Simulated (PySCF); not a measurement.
Gas-phase reaction: 4 AsH2 ⇌ As4 + 4 H2

Energies from PySCF, thermal terms from the rigid-rotor harmonic-oscillator model, ideal gas at 1 bar. † marks an energy on the PBE0/def2-TZVP geometry and frequencies; other levels use their own. MP2 freezes the core. Open shells (unrestricted): AsH2 (multiplicity 2); the rest are closed-shell singlets. B3LYP is the form with VWN-RPA correlation. As: all electrons, no relativistic terms. AsH2: computed as isolated molecules; such fragments, hydroxides, amides, oligomers or adducts are transient or little studied in the gas. MP2 isn't extrapolated to the basis-set limit; its ΔH°(298 K) is -447.8 kJ in def2-SVP and -570.2 kJ in def2-TZVPP. The harmonic model lacks anharmonicity and excited electronic states, which grow with temperature; levels with a mode under 35 cm⁻¹ are left out.

ΔH° and ΔS° at 298 K: B3LYP/def2-TZVP† -417 kJ, -55 J/K; BLYP/def2-TZVP† -447 kJ, -55 J/K; M06-2X/def2-TZVP† -472 kJ, -55 J/K; MP2/def2-TZVPP† -570 kJ, -55 J/K; PBE/def2-SVP -448 kJ, -52 J/K.

Task: With the heat capacities included, give log10 K (1 bar) at 600, 800, 1200, 1600, 2500 K from B3LYP/def2-TZVP†, BLYP/def2-TZVP†, M06-2X/def2-TZVP†, MP2/def2-TZVPP†, PBE/def2-SVP.

Result: 
```json
[
 {"T (K)": "600", "B3LYP/def2-TZVP†": "33.9", "BLYP/def2-TZVP†": "36.5", "M06-2X/def2-TZVP†": "38.7", "MP2/def2-TZVPP†": "47.3", "PBE/def2-SVP": "36.8"},
 {"T (K)": "800", "B3LYP/def2-TZVP†": "25.2", "BLYP/def2-TZVP†": "27.1", "M06-2X/def2-TZVP†": "28.8", "MP2/def2-TZVPP†": "35.2", "PBE/def2-SVP": "27.4"},
 {"T (K)": "1200", "B3LYP/def2-TZVP†": "16.6", "BLYP/def2-TZVP†": "17.9", "M06-2X/def2-TZVP†": "19.0", "MP2/def2-TZVPP†": "23.3", "PBE/def2-SVP": "18.1"},
 {"T (K)": "1600", "B3LYP/def2-TZVP†": "12.3", "BLYP/def2-TZVP†": "13.3", "M06-2X/def2-TZVP†": "14.1", "MP2/def2-TZVPP†": "17.3", "PBE/def2-SVP": "13.4"},
 {"T (K)": "2500", "B3LYP/def2-TZVP†": "7.7", "BLYP/def2-TZVP†": "8.3", "M06-2X/def2-TZVP†": "8.8", "MP2/def2-TZVPP†": "10.9", "PBE/def2-SVP": "8.4"}
]
```
